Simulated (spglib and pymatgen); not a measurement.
Er(BIr)$_{4}$ structure problem

Given:

```
Er(BIr)4
1.0
    5.37565     0.00000     0.00000
    0.00000     5.37565     0.00000
    0.00000     0.00000     7.41910
Er B Ir
2 8 8
Direct
  0.00000   0.00000   0.00000
  0.50000   0.50000   0.50000
  0.82709   0.50000   0.15358
  0.00000   0.32709   0.65358
  0.17291   0.50000   0.15358
  0.00000   0.67291   0.65358
  0.32709   0.00000   0.34642
  0.50000   0.17291   0.84642
  0.67291   0.00000   0.34642
  0.50000   0.82709   0.84642
  0.25116   0.50000   0.85533
  0.00000   0.75116   0.35533
  0.74884   0.50000   0.85533
  0.00000   0.24884   0.35533
  0.75116   0.00000   0.64467
  0.50000   0.74884   0.14467
  0.24884   0.00000   0.64467
  0.50000   0.25116   0.14467
```

**Question.** Find the space group, the conventional cell and the occupied Wyckoff positions.

**Answer.** Tetragonal, point group 4/mmm, Pearson symbol tP18; the primitive cell holds 18 atoms. Sites, in one of the equivalent choices of origin:

Space group P4₂/nmc, origin choice 1 (No. 137); a = b = 5.376 Å, c = 7.419 Å, α = β = γ = 90.00°

```
atom  site  symmetry       x       y       z
----  ----  --------  ------  ------  ------
Er      2a      -4m2  0.0000  0.0000  0.0000
B       8g       .m.  0.3271  0.0000  0.3464
Ir      8g       .m.  0.0000  0.2488  0.3553
```

The structure is the DFT-relaxed one (GGA, GGA+U or r2SCAN) of Materials Project entry mp-1189046. By spglib and pymatgen, symprec 0.01 Å.
